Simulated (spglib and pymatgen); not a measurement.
## DyCrO₃ in Pnma

Space group Pnma (No. 62); a = 5.5359 Å, b = 7.5414 Å, c = 5.2346 Å, α = β = γ = 90.00°

```csv
atom,site,symmetry,x,y,z
Dy,4c,.m.,0.0682,0.2500,0.9811
Cr,4b,-1,0.0000,0.0000,0.5000
O,8d,1,0.1975,0.5557,0.1927
O,4c,.m.,0.4633,0.2500,0.1090
```

The cell is strained by -3 % along [010]; perpendicular directions and fractional coordinates are kept.

### Question
Give the symmetry of the changed crystal and its independent sites.

### Answer
Orthorhombic, point group mmm (order 8, from 8), Pearson symbol oP20. (No energy is implied.) Sites in one of the equivalent settings:

Space group Pnma (No. 62); a = 5.5359 Å, b = 7.3152 Å, c = 5.2346 Å, α = β = γ = 90.00°

```json
[
 {"atom": "Dy", "site": "4c", "symmetry": ".m.", "x": "0.0682", "y": "0.2500", "z": "0.9811"},
 {"atom": "Cr", "site": "4b", "symmetry": "-1", "x": "0.0000", "y": "0.0000", "z": "0.5000"},
 {"atom": "O", "site": "8d", "symmetry": "1", "x": "0.1975", "y": "0.5557", "z": "0.1927"},
 {"atom": "O", "site": "4c", "symmetry": ".m.", "x": "0.4633", "y": "0.2500", "z": "0.1090"}
]
```

The structure is the DFT-relaxed one (GGA, GGA+U or r2SCAN) of Materials Project entry mp-19381. Analysis: spglib and pymatgen, 0.01 Å.
